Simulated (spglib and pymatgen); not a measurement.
```
CELL_PARAMETERS angstrom
     -4.29077     4.29077     2.12276
      4.29077    -4.29077     2.12276
      4.29077     4.29077    -2.12276
ATOMIC_POSITIONS crystal
  Fe 0.39383 0.91796 0.30891
  Fe 0.91508 0.60617 0.52413
  Fe 0.60905 0.08492 0.69109
  Fe 0.08204 0.39095 0.47587
  Fe 0.20575 0.37254 0.10935
  Fe 0.90360 0.79425 0.16679
  Fe 0.26319 0.09640 0.89065
  Fe 0.62746 0.73681 0.83321
  Fe 0.77580 0.31911 0.10745
  Fe 0.33165 0.22420 0.54331
  Fe 0.21166 0.66835 0.89255
  Fe 0.68089 0.78834 0.45669
  B  0.69261 0.94223 0.16262
  B  0.47001 0.30739 0.24962
  B  0.77961 0.52999 0.83738
  B  0.05777 0.22039 0.75038
```

Problem. Give it as an XYZ file.

Solution. 
```xyz
16
Lattice="-4.2908 4.2908 2.1228 4.2908 -4.2908 2.1228 4.2908 4.2908 -2.1228" Properties=species:S:1:pos:R:3 pbc="T T T"
Fe     3.5744    -0.9235     2.1289
Fe     0.9235     3.5744     2.1167
Fe     0.7164     5.2142     0.0061
Fe     3.3673     0.7164    -0.0061
Fe     1.1849    -0.2465     0.9954
Fe     0.2465     1.1849     3.2501
Fe     3.1059     4.5372    -1.1273
Fe     4.0443     3.1059     1.1273
Fe    -1.4985     2.4206     2.0961
Fe     1.8702     2.7923     0.0266
Fe     5.7893     1.8702    -0.0266
Fe     2.4206     1.4985     2.1494
B      1.7688    -0.3733     3.1252
B      0.3733     1.7688     1.1204
B      2.5219     4.6641     1.0024
B      3.9175     2.5219    -1.0024
```

Coordinates from mp-1181327 of the Materials Project (computed, not measured). By spglib and pymatgen, symprec 0.01 Å.
